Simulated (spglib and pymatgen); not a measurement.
Space group I4₁32 (No. 214); a = 12.810 Å, b = 12.810 Å, c = 12.810 Å, α = 90.00°, β = 90.00°, γ = 90.00°

| atom | site | symmetry | x | y | z |
|---|---|---|---|---|---|
| Ca | 24g | ..2 | 0.1165 | 0.3665 | 0.1250 |
| Sb | 8a | .32 | 0.1250 | 0.1250 | 0.1250 |
| I | 24h | ..2 | 0.1234 | 0.1266 | 0.6250 |

Primitive lattice vectors (Å):
```
-6.4049   6.4049   6.4049
 6.4049  -6.4049   6.4049
 6.4049   6.4049  -6.4049
```

**Question.** Compute the reciprocal basis b1, b2, b3 (a_i·b_j = 2π δ_ij).

**Answer.** rows in 1/Å:
```
0.0000  0.4905  0.4905
0.4905  0.0000  0.4905
0.4905  0.4905  0.0000
```

Zone volume 0.2360 Å⁻³.

**Question.** Reduce the Γ-centred 4×4×4 Monkhorst–Pack mesh by symmetry and time reversal: how many points are left?

**Answer.** 8 of 64.

Structure: Materials Project mp-1214080, relaxed with DFT. Analysis: spglib and pymatgen, 0.01 Å.
